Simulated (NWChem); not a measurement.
C3H7FSi; SMILES C(=C\[SiH2]F)/C

```xyz
12

C      0.3100     2.9358     0.0000
C     -0.3140     1.5695     0.0000
C      0.3509     0.4044     0.0000
Si    -0.4599    -1.2706     0.0000
F      0.7140    -2.3863     0.0000
H      1.4033     2.8788     0.0000
H     -0.0065     3.5116     0.8802
H     -0.0065     3.5116    -0.8802
H     -1.4077     1.5665     0.0000
H      1.4434     0.4390     0.0000
H     -1.3034    -1.4862    -1.2072
H     -1.3034    -1.4862     1.2072
```
Atoms are numbered in this order, from 1.

This is a stationary point of B3LYP/6-31G* (spherical d) (NWChem), point group Cs. 

Problem. Is it a minimum? If not, what does it relax to?

Solution. No. It has an imaginary frequency of 104i cm⁻¹. Following that mode (on a finer grid) lowers the energy by 2.5 kcal/mol and ends, with real frequencies alone, at point group C1:
```xyz
12

C      0.2946     2.9365     0.0699
C     -0.2467     1.5427     0.2003
C      0.3088     0.4292    -0.3074
Si    -0.4805    -1.2340    -0.1056
F      0.4113    -2.1971     0.8468
H      1.2271     2.9581    -0.5030
H      0.4851     3.3734     1.0595
H     -0.4328     3.5935    -0.4258
H     -1.1788     1.4579     0.7639
H      1.2424     0.5313    -0.8655
H     -0.6192    -1.9363    -1.4094
H     -1.8131    -1.0495     0.5289
```
